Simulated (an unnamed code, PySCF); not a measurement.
Wanted: the gas-phase enthalpy of formation of FC1=CCOC1 [3-fluoro-2,5-dihydrofuran] at 298 K. Reaction (SMILES): FC1=CCOC1 + 5 C (CH4) + O (H2O) → C=C (C2H4) + 2 CC (C2H6) [ethane] + CF (CH3F) + 2 CO (CH4O) [methanol]; bond separation energy.

Each molecule is optimised on its own at B3LYP-D3(BJ)/def2-TZVP (unnamed code), one conformer each, not searched for the lowest. Cores are frozen in the correlated levels unless marked. UHF or UKS for open shells. Spin-orbit coupling is left out. No relativistic terms. CBS marks a two-point X^-3 extrapolation of the correlation energy; Hartree-Fock from the larger set. [CCSD(T)-MP2]/basis is that difference in the basis named. Thermal terms are rigid-rotor harmonic-oscillator values from B3LYP-D3(BJ) frequencies (unnamed code or PySCF) at 298.15 K and 1 atm. 1 Eh = 627.5095 kcal/mol. PBE is always shown; the other two functionals were drawn at random. The atomisation route leaves out scalar relativity and anharmonic zero-point terms, the atoms' spin-orbit terms, and in the frozen-core level the core correlation. Atomic data: G2/97 table in ASE.

Tabulated enthalpies of formation of the partners: C (CH4) -17.8 kcal/mol, ATcT 1.112; C=C (C2H4) 12.6 kcal/mol, ATcT 1.112; CC (C2H6) -20.0 kcal/mol, ATcT 1.112; CF (CH3F) -56.5 kcal/mol, ATcT 1.112; CO (CH4O) -48.0 kcal/mol, ATcT 1.112; O (H2O) -57.8 kcal/mol, ATcT 1.112.

```tsv
level	computed ΔH of the reaction (kcal/mol)	ΔHf by atomisation and measured atoms (kcal/mol)
PBE/def2-TZVPD (unnamed code)	26.8	-96.5
PBE0-D4/def2-TZVPD (unnamed code + dftd4)	26.4	-72.2
wB97M-V/def2-TZVPD (unnamed code)	25.8	-62.3
RI-MP2/CBS(cc-pVTZ,cc-pVQZ)+[CCSD(T)-MP2]/cc-pVTZ (unnamed code)	25.3	-58.1
```

Question: Derive ΔHf from the reaction at each level, and compare how far the levels part by the two routes.

Answer: 
The partners sum to -33.1 kcal/mol (products minus other reactants), so ΔHf = (-33.1 - ΔH):
- PBE/def2-TZVPD: -59.9
- PBE0-D4/def2-TZVPD: -59.5
- wB97M-V/def2-TZVPD: -58.9
- RI-MP2/CBS(cc-pVTZ,cc-pVQZ)+[CCSD(T)-MP2]/cc-pVTZ: -58.4
All levels span 1.5 kcal/mol by the reaction and 38.4 by atomisation; without PBE they span 1.1 and 14.1. The target has no sound value in the tables used.
